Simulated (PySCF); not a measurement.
Gas-phase reaction: AlHCl2 + 2 C4H6 (butadiene) + AlH(CH3)2 = 2 Al(CH3)2Cl + 2 C3H4 (cyclic)

Computed with PySCF and rigid-rotor harmonic-oscillator thermochemistry at 1 bar. † marks an energy on the PBE0/def2-TZVP geometry and frequencies; other levels use their own. MP2 and CCSD(T) freeze the core. 6-31G* has spherical d functions here. All species are closed-shell singlets. B3LYP is the form with VWN-RPA correlation. AlHCl2, AlH(CH3)2, Al(CH3)2Cl: computed as isolated molecules; such fragments, hydroxides, amides, oligomers or adducts are transient or little studied in the gas. MP2 isn't extrapolated to the basis-set limit. CCSD(T) isn't extrapolated to the basis-set limit.

```
level               ΔH°(298 K), kJ
------------------  --------------
B3LYP/def2-TZVP†               214
CCSD(T)/def2-SVP†              210
HF/6-31G*                      236
M06-2X/def2-TZVP†              143
MP2/def2-SVP†                  ___
MP2/def2-TZVPP†                172
PBE0/def2-QZVP†                167
PBE0/def2-SVP†                 163
PBE0/def2-TZVP                 ___
r2SCAN/def2-TZVP†              ___
ωB97X-V/def2-TZVP†             ___
```

Problem. Fill in the missing entries.

Solution. 
- MP2/def2-SVP†, ΔH°(298 K), kJ: 176
- PBE0/def2-TZVP, ΔH°(298 K), kJ: 169
- r2SCAN/def2-TZVP†, ΔH°(298 K), kJ: 185
- ωB97X-V/def2-TZVP†, ΔH°(298 K), kJ: 166
